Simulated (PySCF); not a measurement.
Gas-phase reaction: 2 CH2Cl2 + 2 CHCl ⇌ 3 CHCl2 + CH3

Energies from PySCF, thermal terms from the rigid-rotor harmonic-oscillator model, ideal gas at 1 bar. † marks an energy on the PBE0/def2-TZVP geometry and frequencies; other levels use their own. CCSD(T) freezes the core. 6-31G* has spherical d functions here. Open shells (unrestricted): CHCl2 (multiplicity 2), CH3 (multiplicity 2); the rest are closed-shell singlets. B3LYP is the form with VWN-RPA correlation. CHCl2: computed as isolated molecules; such fragments, hydroxides, amides, oligomers or adducts are transient or little studied in the gas. CCSD(T) isn't extrapolated to the basis-set limit. Warning, large T1 diagnostic: CHCl (CCSD(T)/def2-SVP†, CCSD(T)/def2-TZVPP†).

```csv
level,"ΔH°(298 K), kJ"
B3LYP/6-31G*,-81
CCSD(T)/def2-SVP†,…
CCSD(T)/def2-TZVPP†,-36
HF/6-31G*,…
PBE/def2-TZVP†,-95
PBE0/def2-SVP†,-132
LDA/def2-TZVP†,…
ωB97X-V/def2-TZVP†,…
```

Q: Complete the blanks.

A: 
- CCSD(T)/def2-SVP†, ΔH°(298 K), kJ: -68
- HF/6-31G*, ΔH°(298 K), kJ: -192
- LDA/def2-TZVP†, ΔH°(298 K), kJ: -89
- ωB97X-V/def2-TZVP†, ΔH°(298 K), kJ: -63
